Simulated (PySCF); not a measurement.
Gas-phase reaction: BH2F + 2 O ⇌ BF(OH)2

Method: PySCF energies (xtb for GFN2) plus ideal-gas RRHO corrections (1 bar). † marks an energy on the PBE0/def2-TZVP geometry and frequencies; other levels use their own. CCSD(T) freezes the core. Open shells (unrestricted): O (multiplicity 3); the rest are closed-shell singlets. GFN2 has no spin-polarisation term. Spin-orbit splitting is ignored; it lowers the true energy and changes the entropy of O. B3LYP is the form with VWN-RPA correlation. BH2F, BF(OH)2: computed as isolated molecules; such fragments, hydroxides, amides, oligomers or adducts are transient or little studied in the gas. CCSD(T) isn't extrapolated to the basis-set limit.

| level | ΔH°(298 K), kJ |
|---|---|
| B3LYP/def2-TZVP† | ? |
| BLYP/def2-TZVP† | -1217 |
| CCSD(T)/def2-SVP† | -1154 |
| GFN2-xTB | ? |
| HF/def2-TZVP† | -789 |
| M06-2X/def2-TZVP† | -1244 |
| PBE/def2-SVP | -1297 |
| PBE0/def2-QZVP† | -1225 |
| PBE0/def2-SVP† | ? |
| PBE0/def2-TZVP | ? |
| LDA/def2-TZVP† | -1498 |

### Question
What belongs in the gaps?

### Answer

- B3LYP/def2-TZVP†, ΔH°(298 K), kJ: -1199
- GFN2-xTB, ΔH°(298 K), kJ: -1804
- PBE0/def2-SVP†, ΔH°(298 K), kJ: -1234
- PBE0/def2-TZVP, ΔH°(298 K), kJ: -1216
